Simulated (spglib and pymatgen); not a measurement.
# Bi$_{4}$(TeSe)$_{3}$: one structure

An unreduced description of a crystal follows.

```xyz
10
Lattice="14.7592 -14.5497 -1.9792 16.8881 -11.4651 -4.0971 31.9531 -26.2875 -1.7909" Properties=species:S:1:pos:R:3 pbc="T T T"
Bi    17.0582   -13.6724    -1.9375
Bi    22.1182   -17.5835    -2.5475
Bi    41.3487   -32.4481    -4.8659
Bi    46.6529   -36.5481    -5.5053
Se     7.3079    -6.1357    -0.7620
Se    37.2070   -29.2467    -4.3665
Se    31.8442   -25.1015    -3.7200
Te    12.6755   -10.2847    -1.4091
Te    26.4846   -20.9586    -3.0739
Te    19.0774   -13.6443    -4.2421
```

Reduce this cell to its standard setting and name the space group.

Trigonal, point group 3m, Pearson symbol hR10; the primitive cell holds 10 atoms. Sites, in one of the equivalent choices of origin:

Space group R3m, hexagonal axes (No. 160); a = 4.305 Å, b = 4.305 Å, c = 62.011 Å, α = 90.00°, β = 90.00°, γ = 120.00°

| atom | site | symmetry | x | y | z |
|---|---|---|---|---|---|
| Bi | 3a | 3m | 0.0000 | 0.0000 | 0.1986 |
| Bi | 3a | 3m | 0.0000 | 0.0000 | 0.6962 |
| Bi | 3a | 3m | 0.0000 | 0.0000 | 0.3022 |
| Bi | 3a | 3m | 0.0000 | 0.0000 | 0.8048 |
| Te | 3a | 3m | 0.0000 | 0.0000 | 0.3919 |
| Te | 3a | 3m | 0.0000 | 0.0000 | 0.6066 |
| Te | 3a | 3m | 0.0000 | 0.0000 | 0.1092 |
| Se | 3a | 3m | 0.0000 | 0.0000 | 0.9994 |
| Se | 3a | 3m | 0.0000 | 0.0000 | 0.5018 |
| Se | 3a | 3m | 0.0000 | 0.0000 | 0.8896 |

Structure: Materials Project mp-1227438, relaxed with DFT. Analysis: spglib and pymatgen, 0.01 Å.
